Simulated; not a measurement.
# Stack of 1T-NbSTe under 2H-ZrBr2, upper layer turned by 180° in a perpendicular field

Wanted: the out-of-plane response of the stack of 1T-NbSTe under 2H-ZrBr2, upper layer turned by 180°. A positive field points along +c.

Main program and level: unnamed code; plane-wave DFT, r2SCAN-D4, built-in PAW.

## (1) Set-up

The cell holds 6 atoms: 1 Te, 1 Nb, 1 S, 2 Br and 1 Zr. Its edges and angles: a = 3.761 Å, b = 3.761 Å, c = 51.215 Å, α = 90.0°, β = 90.0°, γ = 120.0°. Regions: layer 1: 1T-NbSTe, 3 atoms (1 Te, 1 Nb and 1 S); layer 2: 2H-ZrBr2, 3 atoms (2 Br and 1 Zr). Vacuum lies along c.

## (2) Relaxing the slab

The starting cell is a guess, so the in-plane lattice and the atoms are relaxed first, with the slab cut off from its images along the normal.

input.yaml reads:

```yaml
crystal:
  lattice:
    - [3.761082, 0.0, 0.0]
    - [-1.880541, 3.2571925577, 0.0]
    - [0.0, 0.0, 51.2154901368]
  atoms:
    - { symbol: Te, position: [0.6666666667, 0.3333333333, 0.4012457939] }
    - { symbol: Nb, position: [0.0, 0.0, 0.4385437388], spin: 1.0 }
    - { symbol: S, position: [0.3333333333, 0.6666666667, 0.465170811] }
    - { symbol: Br, position: [0.0, 0.0, 0.5256993736] }
    - { symbol: Zr, position: [0.3333333333, 0.6666666667, 0.5622267898] }
    - { symbol: Br, position: [0.0, 0.0, 0.5987542061] }
  periodic: [true, true, false]
magnetization:
  spin_polarized: true
kpoints:
  mp_grid: { grid: [12, 12, 1] }
hamiltonian:
  xc: r2scan
  dispersion: d4
scf:
  occupations: { method: fermi_dirac, width: 0.05 }
  convergence: { dr2_threshold: 1.0e-09 }
relax:
  f_tol: 0.004
  max_steps: 90
  cell: {}
output:
  write_potential: true
  write_density: true
  volumetric_format: npy
```

Started as:

```
$ dft run input.yaml --threads 4 --pin off --max-ram 12288MiB --backend cpu --events-out ev --progress --plain --runs-dir out
```

Numbers of over 12 decimals in the logs are rounded to 6 here.

The log of the run:

```text
Warning: relax.cell: scf.convergence.dr2_threshold = 1e-9 eV is looser than the 1.48282538462e-10 eV advised for a relaxation that steers and ends on the stress (1e-10 eV for each atom of the cell: 6, times the square of relax.cell.stress_2d_tol = 0.05 N/m over 20.1 Å (the atoms' height at the walk's start and 5 Å past either face), 2.486e-2 GPa, over a crystal's default 0.05). What an SCF threshold leaves in a stress goes as its square root, and in the free energy as the threshold itself, and one threshold admits the most on a small cell: [figures from the program's tests cut] Set scf.convergence.dr2_threshold to 1.48282538462e-10 eV or tighter. [rest of the remark cut]
Engine: dft, aarch64-unknown-linux-gnu
Pseudopotentials: kind: paw
Pseudopotential: Te, paw, valence charge 16, recommended cutoff 500 eV (meta_gga), Te.paw
Pseudopotential: Nb, paw, valence charge 13, recommended cutoff 500 eV (meta_gga), Nb.paw
Pseudopotential: S, paw, valence charge 6, recommended cutoff 500 eV (meta_gga), S.paw
Pseudopotential: Br, paw, valence charge 7, recommended cutoff 500 eV (meta_gga), Br.paw
Pseudopotential: Zr, paw, valence charge 12, recommended cutoff 500 eV (meta_gga), Zr.paw
Functional definition: r2SCAN
  parameter k0 = 0.174
  parameter k1 = 0.065
  parameter a1 = 4.9479
  exchange = r2scan_x(k0 = k0, k1 = k1, a1 = a1)
  correlation = r2scan_c
Crystal: 6 atoms, lattice volume = 627.419 Å³
Basis set: ecut = 500 eV, 15823 PW (Γ), exchange–correlation on 120×120×1500 points (64 copies of the dense FFT grid, shifted against one another)
Bands: 38, of which v1, the nominal top of the filled ones, is band 31 counted from 1 (30 counted from 0)
Symmetry: 6 space group operations
Space group: P3m1 (ITA 156), of the structure as read, at distance tolerance 8.6e-5 Å
Magnetic group: BNS 156.49 (UNI 1279), of the structure as read, at distance tolerance 8.6e-5 Å
k-points: 19 of 144 (time reversal used)
Non-local potential: Te, projectors of the file, l = 0: 2, l = 1: 2, l = 2: 2, l = 3: 2
Non-local potential: Nb, projectors of the file, l = 0: 3, l = 1: 2, l = 2: 2, l = 3: 1
Non-local potential: S, projectors of the file, l = 0: 2, l = 1: 2, l = 2: 2
Non-local potential: Br, projectors of the file, l = 0: 2, l = 1: 2, l = 2: 2
Non-local potential: Zr, projectors of the file, l = 0: 3, l = 1: 2, l = 2: 2, l = 3: 2
PAW form: soft (Blöchl's): semilocal exchange-correlation on the pseudo side does not see the compensation charge
PAW frozen core: Te, regenerated for the run's functional (the file was generated under x = pbe(κ = 0.804, μ = 0.219515), c = pbe(β = 0.066725))
PAW frozen core: Nb, regenerated for the run's functional (the file was generated under x = pbe(κ = 0.804, μ = 0.219515), c = pbe(β = 0.066725))
PAW frozen core: S, regenerated for the run's functional (the file was generated under x = pbe(κ = 0.804, μ = 0.219515), c = pbe(β = 0.066725))
PAW frozen core: Br, regenerated for the run's functional (the file was generated under x = pbe(κ = 0.804, μ = 0.219515), c = pbe(β = 0.066725))
PAW frozen core: Zr, regenerated for the run's functional (the file was generated under x = pbe(κ = 0.804, μ = 0.219515), c = pbe(β = 0.066725))
PAW one-centre angular grid: Te, 590 points (default); XC on 160 Gauss nodes
PAW one-centre angular grid: Nb, 590 points (default); XC on 160 Gauss nodes
PAW one-centre angular grid: S, 302 points (default); XC on 160 Gauss nodes
PAW one-centre angular grid: Br, 302 points (default); XC on 160 Gauss nodes
PAW one-centre angular grid: Zr, 590 points (default); XC on 160 Gauss nodes
Starting moments: Σ|m| = 1 μB on 1 of 6 sites
Initial wavefunctions: pseudopotential atomic-orbital guess
Functional: x = r2scan, c = r2scan; τ floored in thin density (d = 2e-4 eV/Å³)
SCF iter   1: F=—  HF=-22251.985350 eV  |F-HF|=—  |Δ(HF+E_count)|=         —  Δρ=1.19e-2 (↑1.19e-2 ↓1.05e-2)  dr2=6.56e0  dr2_τ=5.57e-2  dr2_m=1.81e-2  M=0.737 μB ∫|m|=0.877 μB  β_m=1.00  ethr=3.10e-3  ⟨swp⟩=16.5  Hψ=10097  notcnv=0
Mixer restart at iter 1: flushing history
preconditioner: auto → LDOS  [metal: Δε(μ)=0.016 eV  Ē_g=6.991 eV  σ=0.050 eV  W_gap=0.08  n_scr=30 (ndim 8)  ℏωp=8.3 eV  f_vac=0.721  D(μ)=3.48/eV (n_scr^D=16)]
spin=Collinear: LDOS preconditioning applied to the charge; magnetization (m = ρ↑ − ρ↓) channel mixes plain (no charge-response kernel on spin).
SCF iter   2: F=—  HF=-22251.772622 eV  |F-HF|=—  |Δ(HF+E_count)|=   2.13e-1  Δρ=7.23e-3 (↑6.76e-3 ↓7.23e-3)  dr2=2.35e0  dr2_τ=1.02e-2  dr2_m=1.78e-3  M=0.757 μB ∫|m|=0.946 μB  β_m=0.36  ethr=3.10e-3  ⟨swp⟩=3.4  Hψ=2753  notcnv=0  defer=32  κ⁻¹=1.0e0(r=1)
SCF iter   3: F=—  HF=-22251.861723 eV  |F-HF|=—  |Δ(HF+E_count)|=   8.91e-2  Δρ=3.47e-3 (↑3.47e-3 ↓3.26e-3)  dr2=1.60e-1  dr2_τ=3.85e-3  dr2_m=1.28e-2  M=0.788 μB ∫|m|=1.023 μB  β_m=1.00  ethr=3.10e-3  ⟨swp⟩=3.4  Hψ=3156  notcnv=0  defer=33  κ⁻¹=3.1e-2(r=2)
SCF iter   4: F=—  HF=-22251.910840 eV  |F-HF|=—  |Δ(HF+E_count)|=         —  Δρ=1.96e-3 (↑1.82e-3 ↓1.96e-3)  dr2=5.42e-2  dr2_τ=6.34e-4  dr2_m=1.49e-3  M=0.853 μB ∫|m|=1.096 μB  β_m=1.00  ethr=2.62e-4  ⟨swp⟩=3.4  Hψ=3019  notcnv=0  defer=32  κ⁻¹=3.1e-2(r=2)
SCF iter   5: F=—  HF=-22251.935239 eV  |F-HF|=—  |Δ(HF+E_count)|=   2.44e-2  Δρ=1.24e-3 (↑1.17e-3 ↓1.24e-3)  dr2=2.07e-2  dr2_τ=2.30e-4  dr2_m=4.76e-4  M=0.881 μB ∫|m|=1.153 μB  β_m=1.00  ethr=8.89e-5  ⟨swp⟩=2.3  Hψ=2271  notcnv=0  defer=30  κ⁻¹=2.6e-3(r=3)
SCF iter   6: F=—  HF=-22251.950677 eV  |F-HF|=—  |Δ(HF+E_count)|=         —  Δρ=3.85e-4 (↑3.74e-4 ↓3.85e-4)  dr2=4.83e-3  dr2_τ=2.87e-5  dr2_m=2.04e-5  M=0.905 μB ∫|m|=1.229 μB  β_m=1.00  ethr=3.39e-5  ⟨swp⟩=2.8  Hψ=2956  notcnv=0  defer=30  κ⁻¹=2.6e-3(r=3)
SCF iter   7: F=—  HF=-22251.950862 eV  |F-HF|=—  |Δ(HF+E_count)|=   1.84e-4  Δρ=2.47e-4 (↑2.47e-4 ↓2.25e-4)  dr2=2.90e-3  dr2_τ=9.97e-6  dr2_m=1.21e-5  M=0.902 μB ∫|m|=1.231 μB  β_m=1.00  ethr=7.92e-6  ⟨swp⟩=1.8  Hψ=1793  notcnv=0  defer=30  κ⁻¹=1.0e-4(r=4)
SCF iter   8: F=—  HF=-22251.951236 eV  |F-HF|=—  |Δ(HF+E_count)|=   3.74e-4  Δρ=1.30e-4 (↑1.30e-4 ↓9.22e-5)  dr2=2.36e-4  dr2_τ=4.24e-6  dr2_m=4.21e-5  M=0.888 μB ∫|m|=1.205 μB  β_m=1.00  ethr=4.76e-6  ⟨swp⟩=2.8  Hψ=2563  notcnv=0  defer=30  κ⁻¹=2.8e-5(r=5)
SCF iter   9: F=—  HF=-22251.951425 eV  |F-HF|=—  |Δ(HF+E_count)|=   1.89e-4  Δρ=5.70e-5 (↑5.70e-5 ↓4.86e-5)  dr2=2.64e-5  dr2_τ=9.82e-7  dr2_m=9.05e-6  M=0.880 μB ∫|m|=1.181 μB  β_m=1.00  ethr=3.87e-7  ⟨swp⟩=2.9  Hψ=2999  notcnv=0  defer=30  κ⁻¹=2.6e-6(r=6)
[...]
spin=Collinear: LDOS preconditioning applied to the charge; magnetization (m = ρ↑ − ρ↓) channel mixes plain (no charge-response kernel on spin).
SCF iter   2: F=—  HF=-22252.515471 eV  |F-HF|=—  |Δ(HF+E_count)|=   3.74e-5  Δρ=3.34e-5 (↑3.34e-5 ↓3.34e-5)  dr2=2.49e-6  dr2_τ=1.22e-6  dr2_m=2.24e-9  M=0.404 μB ∫|m|=0.476 μB  β_m=1.00  ethr=8.63e-9  ⟨swp⟩=3.4  Hψ=3151  notcnv=0  κ⁻¹=1.0e0(r=1)
SCF iter   3: F=—  HF=-22252.515477 eV  |F-HF|=—  |Δ(HF+E_count)|=   5.96e-6  Δρ=2.16e-5 (↑2.16e-5 ↓2.16e-5)  dr2=1.05e-6  dr2_τ=5.15e-7  dr2_m=1.69e-9  M=0.404 μB ∫|m|=0.476 μB  β_m=1.00  ethr=4.09e-9  ⟨swp⟩=1.5  Hψ=1741  notcnv=0  κ⁻¹=3.3e-2(r=2)
SCF iter   4: F=—  HF=-22252.515481 eV  |F-HF|=—  |Δ(HF+E_count)|=   4.44e-6  Δρ=1.62e-6 (↑1.62e-6 ↓1.38e-6)  dr2=2.98e-8  dr2_τ=1.62e-9  dr2_m=7.99e-10  M=0.404 μB ∫|m|=0.476 μB  β_m=1.00  ethr=1.72e-9  ⟨swp⟩=2.6  Hψ=2896  notcnv=0  κ⁻¹=3.5e-4(r=3)
SCF iter   5: F=—  HF=-22252.515481 eV  |F-HF|=—  |Δ(HF+E_count)|=   1.31e-9  Δρ=9.25e-7 (↑9.25e-7 ↓8.63e-7)  dr2=9.27e-9  dr2_τ=4.32e-10  dr2_m=3.43e-10  M=0.403 μB ∫|m|=0.476 μB  β_m=1.00  ethr=4.88e-11  ⟨swp⟩=3.6  Hψ=3177  notcnv=0  κ⁻¹=3.5e-4(r=4)
SCF iter   6: F=—  HF=-22252.515481 eV  |F-HF|=—  |Δ(HF+E_count)|=  7.24e-10  Δρ=2.50e-7 (↑2.29e-7 ↓2.50e-7)  dr2=6.29e-10  dr2_τ=4.14e-11  dr2_m=5.46e-12  M=0.403 μB ∫|m|=0.476 μB  β_m=1.00  ethr=1.52e-11  ⟨swp⟩=3.1  Hψ=3060  notcnv=0  κ⁻¹=3.6e-5(r=5)
SCF iter   7: F=—  HF=-22252.515481 eV  |F-HF|=—  |Δ(HF+E_count)|=   1.39e-9  Δρ=2.40e-7 (↑2.40e-7 ↓2.28e-7)  dr2=1.68e-10  dr2_τ=3.16e-11  dr2_m=2.08e-10  M=0.403 μB ∫|m|=0.476 μB  β_m=1.00  ethr=1.03e-12  ⟨swp⟩=11.7  Hψ=11391  notcnv=0  κ⁻¹=1.0e-5(r=6)
SCF iter   8: F=—  HF=-22252.515481 eV  |F-HF|=—  |Δ(HF+E_count)|=  7.39e-10  Δρ=1.94e-7 (↑1.94e-7 ↓1.76e-7)  dr2=9.72e-11  dr2_τ=1.96e-11  dr2_m=1.46e-10  M=0.403 μB ∫|m|=0.476 μB  β_m=1.00  ethr=1.00e-12  ⟨swp⟩=8.0  Hψ=7408  notcnv=0  κ⁻¹=1.0e-6(r=7)
SCF iter   9: F=—  HF=-22252.515481 eV  |F-HF|=—  |Δ(HF+E_count)|=  3.49e-10  Δρ=1.66e-7 (↑1.66e-7 ↓1.59e-7)  dr2=8.93e-11  dr2_τ=1.55e-11  dr2_m=1.05e-10  M=0.403 μB ∫|m|=0.476 μB  β_m=1.00  ethr=1.00e-12  ⟨swp⟩=8.1  Hψ=7358  notcnv=0  κ⁻¹=7.3e-8(r=8)
SCF iter  10: F=-22252.515481 eV  HF=-22252.515481 eV  |F-HF|=8.80e-10  |Δ(HF+E_count)|=  7.02e-10  Δρ=9.09e-8 (↑9.09e-8 ↓8.58e-8)  dr2=9.11e-11  dr2_τ=5.71e-12  dr2_m=1.12e-11  M=0.404 μB ∫|m|=0.476 μB  ethr=1.00e-12  ⟨swp⟩=9.9  Hψ=8710  notcnv=0
SCF 9 converged in 10 iterations: F = -22252.515481 eV  dr2 = 9.11e-11
relax step   9: F+E_penalty+E_count = -22252.51548096 eV  Δ(F+E_penalty+E_count) = +3.478e-3 eV  max|allowed force component| = 1.243e-3 eV/Å  Δτ_max = 0.0000 Å  P = -0.016 N/m  Ω = 556.427 Å³  fix = [c, alpha, beta]  reactions: c -0.000 N/m  stress off target by 1.58e-2 N/m on what of the cell is left free  SCF on the basis re-selected at this cell (its energy is not comparable with the rows above)  (10 SCF iters)
basis re-selected at this cell: Δ(F+E_penalty+E_count) = +3.478e-3 eV, ΔP = -0.013 N/m vs the last step (what re-selecting the basis moved, of the pressure what is left beyond the Pulay correction that the steps carried, after the strain that the cell walked since its last selection, with what the two solves' SCF thresholds leave and, on support functions, any second-order correction that the steps lacked; it is no measure of the basis error at this ecutwfc). The dense FFT grid was sized anew with the basis: this SCF ran on 27×27×375 points, the steps before it on 30×30×375, so part of this shift can come from that change (see relax.cell in the input reference). [rest of the remark cut]
WARN: The output density's exchange-correlation potential varies sharply where the density is thin. Do not read a vacuum level from v_tot or v_xc, or from such a field of the output density. On a cell that repeats whose density bears no net charge and no dipole along the vacuum's axis use v_es (v_loc + v_h of the components); under efield.dipole_correction with no amplitude use v_es + v_field, which holds any externa [...]
SCF converged after 10 iterations
Stability not checked: this state was not tested for a lower state beside it, because the mixer in use, unlike msr1, does not test its closes by its own steps (another_mixer; see scf.mixing.algorithm and scf.lower_state_search)
Magnetization: 0.4035 μB (30.7018 up, 30.2982 down)
Absolute magnetization: 0.4770 μB (∫|ρ↑−ρ↓|, with the PAW one-centre terms)
Spin contamination: 0.0172 ħ² per cell (⟨S²⟩ above its minimum at these occupations)
Per-site moments (μB) at R_I (Å): [(-0.020706, 1.160120), (0.251001, 1.021646), (0.015104, 1.021646), (-4.28611418484608e-5, 1.128636), (-4.187126481870414e-5, 1.128636), (1.8046688283716313e-5, 1.132583)]
Free energy (F): -22252.515481 eV
Harris-Foulkes:  -22252.515481 eV  (|F-HF|=8.80e-10)
Internal energy: -22252.494695 eV  (E = F + TS)
E sigma→0 (E₀):  -22252.505088 eV
Entropy (-TS):   -0.020786 eV (-3.464 meV/atom)
Fermi energy:    -4.226543 eV
--- Per-component energies (eV) ---
  E_band       = -1449.262396
  E_kinetic    = 1281.847348
  E_local      = -267844.113133  (includes V_loc(G=0)·N_el)
  E_nonlocal   = 56.546088
  E_hartree    = 133248.401616
  E_xc         = -1034.641600
  E_vxc        = -883.117759  (∫ρ·V_xc dr)
  E_paw        = -15897.609307  (= ΣΔE_a)
  E_vpaw       = -606.743307  (= ΣTr[D̂ρ^β])
  E_aug_tail   = -0.000025  (compensation charges beyond the density's cutoff)
  E_vtau       = 49.516202  (kinetic-family band-sum trace: ∫τ·v_τ [+ j·A + Jᵃ·Aᵃ] dr)
  E_ewald      = 127938.142059
  E_disp       = -0.569271  (pairwise vdW)
  E_core_change = -0.498471  (= ΣΔE_core)
  E_smearing   = -0.020786  (= −TS)
  E_closure    = 0.000000  (closes the sum)
  Σ components = -22252.515481   (vs F -22252.515481, Δ=0.00e0)
--- Forces (eV/Å), atoms counted from 1 ---
  atom   1  Te    -0.00000000     0.00000000     0.00024223
  atom   2  Nb     0.00000000    -0.00000000     0.00027271
  atom   3  S      0.00000000    -0.00000000    -0.00124211
  atom   4  Br    -0.00000000     0.00000000    -0.00020733
  atom   5  Zr    -0.00000000     0.00000000     0.00040186
  atom   6  Br    -0.00000000     0.00000000     0.00053796
  max |Σ_I F_I| component: 5.32e-6 eV/Å
--- 2D stress c σ (N/m, compression-positive) ---
       -0.015829       0.000000      -0.000000
        0.000000      -0.015829      -0.000000
       -0.000000      -0.000000      -0.000000
  P = ½ c Tr σ = -0.0158 N/m
--- Band table (eV; the first three rows and the last of 38) ---
  k-point 0 ↑: bands = [... 27 lower, -4.6224, -4.5029, -4.5029, -3.8255, -3.6600, -3.6600, -2.7850, -2.7850, ... 3 higher]
  k-point 1 ↑: bands = [... 27 lower, -5.0373, -4.7843, -4.6227, -4.1624, -3.3814, -3.2811, -2.8400, -2.7302, ... 3 higher]
  k-point 2 ↑: bands = [... 27 lower, -6.0981, -5.1701, -4.7014, -4.4050, -3.1832, -3.0288, -2.8427, -2.5419, ... 3 higher]
  k-point 18 ↓: bands = [... 27 lower, -7.6472, -7.2766, -4.1015, -3.0383, -2.9456, -2.8384, -2.0799, -1.7699, ... 3 higher]
  the weakly bound empty levels are not read free of the cell's end (no_gap_told)
--- Relaxed structure (8 steps of the walk, 8 accepted, 1 SCFs on fresh bases) ---
  F+E_penalty+E_count = -22252.51548096 eV   max|allowed force component| = 1.243e-3 eV/Å   (the final SCF, on the basis selected at the relaxed cell)
  cell:  # Å, volume = 556.4267 Å³
    - [3.541914, 0.0, 0]
    - [-1.770957, 3.067388, 0]
    - [0, 0, 51.2154901368]
  atoms:
    - { symbol: Te, position: [0.666667, 0.333333, 0.400219] }
    - { symbol: Nb, position: [-1.2517740650242863e-17, -2.8119434147025736e-17, 0.437918] }
    - { symbol: S, position: [0.333333, 0.666667, 0.465201] }
    - { symbol: Br, position: [-1.1904905228326298e-17, -2.6893763303192605e-17, 0.527180] }
    - { symbol: Zr, position: [0.333333, 0.666667, 0.562674] }
    - { symbol: Br, position: [-1.2424921582754517e-17, -2.7933796012049043e-17, 0.598448] }
```

Run time: 17 min. Hardware: 4 threads of Arm Neoverse V1, shared host; peak memory 2.8 GiB.

The steps of the relaxation:

| step | energy less that of the first step (eV) | largest force component (eV/Å) | volume (Å³) |
| --- | --- | --- | --- |
| 1 | 0.0000 | 0.9596 | 627.42 |
| 2 | -0.3809 | 1.2261 | 568.92 |
| 3 | -0.5437 | 0.3755 | 548.02 |
| 4 | -0.5575 | 0.1323 | 559.62 |
| 5 | -0.5629 | 0.0940 | 557.12 |
| 6 | -0.5671 | 0.0799 | 557.38 |
| 7 | -0.5677 | 0.0221 | 556.46 |
| 8 | -0.5677 | 0.0011 | 556.43 |
| 9* | -0.5642 | 0.0012 | 556.43 |

Relaxation steps marked * repeat the geometry before them on a plane-wave basis chosen anew for their cell, so energy and pressure can jump there.

Forces are held to the 6 operations that the run works with; a distortion that breaks them can't arise in this run.

| cell as run | before | after | change |
| --- | --- | --- | --- |
| a (Å) | 3.761 | 3.542 | -5.8 % |
| b (Å) | 3.761 | 3.542 | -5.8 % |

The atoms that moved most (Å, along periodic axes as changes of fractional coordinates times the final cell, across vacuum about the mean position):

| atom | dx | dy | dz | length |
| --- | --- | --- | --- | --- |
| Br4 | 0.000 | 0.000 | 0.076 | 0.076 |
| Te1 | 0.000 | 0.000 | -0.053 | 0.053 |
| Nb2 | 0.000 | 0.000 | -0.032 | 0.032 |
| Zr5 | 0.000 | 0.000 | 0.023 | 0.023 |
| Br6 | 0.000 | 0.000 | -0.016 | 0.016 |

Final coordinates:

```xyz
6
Lattice="3.5419 0.0000 0.0000 -1.7710 3.0674 0.0000 0.0000 0.0000 51.2155" Properties=species:S:1:pos:R:3
Te    1.7710    1.0225   20.4974
Nb    0.0000    0.0000   22.4282
S     0.0000    2.0449   23.8255
Br    0.0000    0.0000   26.9998
Zr    0.0000    2.0449   28.8176
Br    0.0000    0.0000   30.6498
```

This step gave:

| Property | Result |
| --- | --- |
| energy at zero smearing | -22252.5051 eV |
| total moment | 0.4035 μB |
| site moments | -0.02071, 0.2510, 0.01510, -4.29e-5, -4.19e-5, 1.80e-5 μB |

Site moment by atom:

| atom | site moment (μB) |
| --- | --- |
| Te1 | -0.021 |
| Nb2 | 0.251 |
| S3 | 0.015 |
| Br4 | 0.000 |
| Zr5 | 0.000 |
| Br6 | 0.000 |

The lattice constant a goes from 3.761 to 3.542 Å.

[end of part 1 of 3]

[Logs are printed without paths, hosts, clocks, repeated set-up lines and the standing remarks that a program may print on its own settings, such as how far it seeks lower states.]

[Hosts, paths, dates, database ids (printed as entryN), source tags and the programs' standing remarks are cut or masked in the printed files.]

[Maps of the electrostatic potential energy from the program leave out the sawtooth potential of an applied field or a dipole correction, so their vacuum need not be flat; planar profiles and work functions include it.]
